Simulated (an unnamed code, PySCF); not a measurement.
System: propan-2-ol, C$_{3}$H$_{8}$O (charge 0, singlet). 
Structure (B3LYP-D3(BJ)/def2-TZVP (unnamed code) minimum search):
```xyz
12

O      0.0347     1.3712    -0.1556
C     -0.0020     0.0373     0.3642
H      0.8765     1.7719     0.0865
H      0.0091     0.0792     1.4623
C     -1.3197    -0.5631    -0.0881
C      1.1999    -0.7688    -0.1098
H     -1.3550    -0.6146    -1.1781
H      1.2108    -0.8247    -1.2002
H     -2.1540     0.0500     0.2534
H      2.1353    -0.3089     0.2197
H     -1.4404    -1.5708     0.3127
H      1.1710    -1.7843     0.2909
```

PBE beside other levels, property by property. Cores are frozen in the correlated levels unless marked. UHF or UKS for open shells. Spin-orbit coupling is left out. Non-relativistic. CBS marks a two-point X^-3 extrapolation of the correlation energy; Hartree-Fock from the larger set. The bracket is a focal-point correction in the basis named. Rows marked 298 K are enthalpies with B3LYP-D3(BJ) harmonic zero-point and thermal terms from PySCF. Enthalpies of formation rest on the atoms' values in the G2/97 table (older ones for B and Si), with no core term in the frozen-core levels. The coupled-cluster column (unnamed code) is a level with limits of its own: (a) RI-MP2/CBS(cc-pVTZ,cc-pVQZ)+[CCSD(T)-MP2]/cc-pVDZ; (b) RI-MP2/CBS(cc-pVTZ,cc-pVQZ)+[CCSD(T)-MP2]/cc-pVTZ.

```csv
property,PBE/def2-TZVPD (unnamed code),r2SCAN-D4/def2-TZVPD (unnamed code + dftd4),PBE0/def2-TZVPD (unnamed code),B2PLYP/def2-TZVPD (unnamed code),coupled cluster,measured
"H-O bond dissociation enthalpy, 298 K, to CC(C)[O] + H atom (kcal/mol)",98.9,98.6,99.1,102.0,108.5 (a),-
"C-H bond dissociation enthalpy, 298 K, to [CH2]C(C)O + H atom (kcal/mol)",98.5,97.2,98.5,100.2,104.0 (a),-
"C-H bond dissociation enthalpy, 298 K, to C[C](C)O + H atom (kcal/mol)",86.5,86.9,87.7,90.4,95.5 (a),-
"proton affinity at O, enthalpy at 298 K, to CC(C)[OH2+] (kcal/mol)",190.1,191.7,191.1,189.8,190.4 (b),-
"C-C bond dissociation enthalpy, 298 K, to C[CH]O + [CH3] (CH3) (kcal/mol)",81.6,77.5,81.5,81.7,87.6 (b),-
enthalpy of formation at 298 K by atomisation (kcal/mol),-77.7,-63.4,-62.3,-48.9,-65.5 (b),-65.2
"C-O bond dissociation enthalpy, 298 K, to [OH] (HO) + C[CH]C (kcal/mol)",93.0,87.6,89.8,91.0,96.4 (b),-
```

Measured values: Active Thermochemical Tables 1.112 (ions: stationary electron), as tabulated in the package chemicals; they hold spin-orbit effects, and any other conformers, which all levels lack, and core correlation, which the frozen-core levels lack.

As the rows show:
- H-O bond dissociation enthalpy, 298 K, to CC(C)[O] + H atom: PBE lies 9.6 kcal/mol below coupled cluster.
- C-H bond dissociation enthalpy, 298 K, to [CH2]C(C)O + H atom: PBE lies 5.5 kcal/mol below coupled cluster.
- C-H bond dissociation enthalpy, 298 K, to C[C](C)O + H atom: PBE lies 9.0 kcal/mol below coupled cluster.
- proton affinity at O, enthalpy at 298 K, to CC(C)[OH2+]: PBE lies 0.3 kcal/mol below coupled cluster.
- C-C bond dissociation enthalpy, 298 K, to C[CH]O + [CH3] (CH3): PBE lies 6.0 kcal/mol below coupled cluster.
- enthalpy of formation at 298 K by atomisation: PBE lies 12.5 kcal/mol below the measured value.
- C-O bond dissociation enthalpy, 298 K, to [OH] (HO) + C[CH]C: PBE lies 3.4 kcal/mol below coupled cluster.
